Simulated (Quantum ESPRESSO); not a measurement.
```yaml
crystal:
  lattice:
    - [4.24273, 0.00000, 0.00000]
    - [-2.12137, 3.67431, 0.00000]
    - [0.00000, 0.00000, 7.68275]
  atoms:
    - { symbol: Sr, position: [0.66667, 0.33333, 0.67345] }
    - { symbol: Sr, position: [0.33333, 0.66667, 0.32655] }
    - { symbol: H, position: [0.00000, 0.00000, 0.50000] }
    - { symbol: H, position: [0.66667, 0.33333, 0.35725] }
    - { symbol: H, position: [0.33333, 0.66667, 0.64275] }
    - { symbol: I, position: [0.00000, 0.00000, 0.00000] }
```
The cell was made here from a computed Materials Project entry: Sr1 and its equivalents moved by 0.04 Å along (0.00, 0.00, -1.00), space group kept. The parent is Sr2H3I in P-3m1; whether this form has been observed was not checked. Stability against distortions was not tested.

A lattice sum over point charges, one formal value an element (Sr +2, H -1, I -1), with no Sternheimer factor, costs far less than a self-consistent run. Taken along the main axis of each site's self-consistent tensor, it gives:

```
site             V along that axis, point charges (a.u.)
---------------  ---------------------------------------
Sr (atoms 1, 2)                                    0.007
I (atom 6)                                         0.010
```

Task: How do the values of the PAW reconstruction of the field gradient on a scalar-relativistic PBE ground state (a modified build of Quantum ESPRESSO, JTH datasets) compare?

Result: 
```tsv
site	Vzz, PAW (a.u.)	PAW over point charges
Sr	0.289	42
I	1.300	130
```
  Cores are frozen. Sr, I had no test against all-electron runs. Spin–orbit coupling is left out, a limit on I.
